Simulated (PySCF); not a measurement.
Gas-phase reaction: 4 F + C4H8 (cyclic) → CH2CF2 + 2 CH3F

Method: PySCF energies plus ideal-gas RRHO corrections (1 bar). † marks an energy on the PBE0/def2-TZVP geometry and frequencies; other levels use their own. MP2 freezes the core. 6-31G* has spherical d functions here. Open shells (unrestricted): F (multiplicity 2, electronic degeneracy 6); the rest are closed-shell singlets. Spin-orbit splitting is ignored; it lowers the true energy and changes the entropy of F. MP2 isn't extrapolated to the basis-set limit; its ΔH°(298 K) is -1125.5 kJ in def2-SVP and -1203.0 kJ in def2-TZVPP. The harmonic model lacks anharmonicity and excited electronic states, which grow with temperature; levels with a mode under 35 cm⁻¹ are left out.

ΔH° and ΔS° at 298 K: HF/6-31G* -654 kJ, -196 J/K; HF/def2-TZVP† -695 kJ, -195 J/K; MP2/def2-SVP† -1126 kJ, -195 J/K; MP2/def2-TZVPP† -1203 kJ, -195 J/K.

With the heat capacities included, give log10 K (1 bar) at 800, 1000, 1200, 1600, 2000 K from HF/6-31G*, HF/def2-TZVP†, MP2/def2-SVP†, MP2/def2-TZVPP†.


```csv
T (K),HF/6-31G*,HF/def2-TZVP†,MP2/def2-SVP†,MP2/def2-TZVPP†
800,32.0,34.8,62.9,67.9
1000,23.3,25.5,48.0,52.1
1200,17.5,19.3,38.1,41.4
1600,10.1,11.5,25.6,28.1
2000,5.6,6.8,18.0,20.0
```
